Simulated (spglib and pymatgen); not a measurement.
RbTl(SO4)2 structure problem

```cif
data_O24Rb3S6Tl3
_chemical_formula_sum 'Rb3 Tl3 S6 O24'
_space_group_name_H-M_alt 'R32 :H'
_space_group_IT_number 155
_space_group_name_Hall 'R 3 2"'
_cell_length_a 4.89631
_cell_length_b 4.89631
_cell_length_c 25.82451
_cell_angle_alpha 90.000
_cell_angle_beta 90.000
_cell_angle_gamma 120.000
loop_
_atom_site_label
_atom_site_type_symbol
_atom_site_symmetry_multiplicity
_atom_site_Wyckoff_symbol
_atom_site_fract_x
_atom_site_fract_y
_atom_site_fract_z
_atom_site_occupancy
Rb1 Rb 3 a 0.00000 0.00000 0.00000 1
Tl1 Tl 3 b 0.00000 0.00000 0.50000 1
S1 S 6 c 0.00000 0.00000 0.24145 1
O1 O 6 c 0.00000 0.00000 0.29743 1
O2 O 18 f 0.28375 0.28840 0.22180 1
```

Question: Compute the powder pattern for neutron radiation (λ = 1.5401 Å).

Answer: Simulated powder pattern, neutron, λ = 1.5401 Å (kinematic, ideal powder, no thermal factors, coherent scattering alone; the 30 strongest lines at most, above 1 %, up to 2θ = 90°):

```json
[
 {"2θ (°)": "10.26", "I/Imax (%)": "25", "hkl": "(0003)"},
 {"2θ (°)": "25.10", "I/Imax (%)": "100", "hkl": "(1 0 -1 4)"},
 {"2θ (°)": "31.13", "I/Imax (%)": "22", "hkl": "(0009)"},
 {"2θ (°)": "36.67", "I/Imax (%)": "55", "hkl": "(1 1 -2 0)"},
 {"2θ (°)": "38.18", "I/Imax (%)": "39", "hkl": "(1 1 -2 3)"},
 {"2θ (°)": "40.87", "I/Imax (%)": "23", "hkl": "(1 0 -1 10)"},
 {"2θ (°)": "42.43", "I/Imax (%)": "48", "hkl": "(1 1 -2 6)"},
 {"2θ (°)": "44.95", "I/Imax (%)": "11", "hkl": "(0 2 -2 4)"},
 {"2θ (°)": "46.23", "I/Imax (%)": "13", "hkl": "(2 0 -2 5)"},
 {"2θ (°)": "48.85", "I/Imax (%)": "72", "hkl": "(1 1 -2 9)"},
 {"2θ (°)": "54.16", "I/Imax (%)": "14", "hkl": "(0 1 -1 14)"},
 {"2θ (°)": "56.06", "I/Imax (%)": "12", "hkl": "(0 2 -2 10)"},
 {"2θ (°)": "56.90", "I/Imax (%)": "26", "hkl": "(1 1 -2 12)"},
 {"2θ (°)": "57.91", "I/Imax (%)": "11", "hkl": "(1 2 -3 2)"},
 {"2θ (°)": "59.35", "I/Imax (%)": "28", "hkl": "(2 1 -3 4)"},
 {"2θ (°)": "60.41", "I/Imax (%)": "18", "hkl": "(1 2 -3 5)"},
 {"2θ (°)": "63.18", "I/Imax (%)": "14", "hkl": "(2 1 -3 7)"},
 {"2θ (°)": "64.92", "I/Imax (%)": "11", "hkl": "(0 0 0 18)"},
 {"2θ (°)": "66.02", "I/Imax (%)": "68", "hkl": "(3 0 -3 0)"},
 {"2θ (°)": "68.87", "I/Imax (%)": "16", "hkl": "(2 1 -3 10)"},
 {"2θ (°)": "73.68", "I/Imax (%)": "14", "hkl": "(0 2 -2 16)"},
 {"2θ (°)": "74.79", "I/Imax (%)": "16", "hkl": "(3 0 -3 9)+(0 3 -3 9)"},
 {"2θ (°)": "76.94", "I/Imax (%)": "28", "hkl": "(1 1 -2 18)"},
 {"2θ (°)": "77.97", "I/Imax (%)": "12", "hkl": "(2 2 -4 0)"},
 {"2θ (°)": "81.69", "I/Imax (%)": "14", "hkl": "(2 2 -4 6)"},
 {"2θ (°)": "83.45", "I/Imax (%)": "38", "hkl": "(1 3 -4 4)"},
 {"2θ (°)": "85.24", "I/Imax (%)": "25", "hkl": "(2 1 -3 16)"},
 {"2θ (°)": "86.30", "I/Imax (%)": "20", "hkl": "(2 2 -4 9)"},
 {"2θ (°)": "88.58", "I/Imax (%)": "20", "hkl": "(2 0 -2 20)"},
 {"2θ (°)": "89.64", "I/Imax (%)": "23", "hkl": "(3 0 -3 15)+(0 3 -3 15)"}
]
```

Coordinates from mp-556120 of the Materials Project (computed, not measured). By spglib and pymatgen, symprec 0.01 Å.
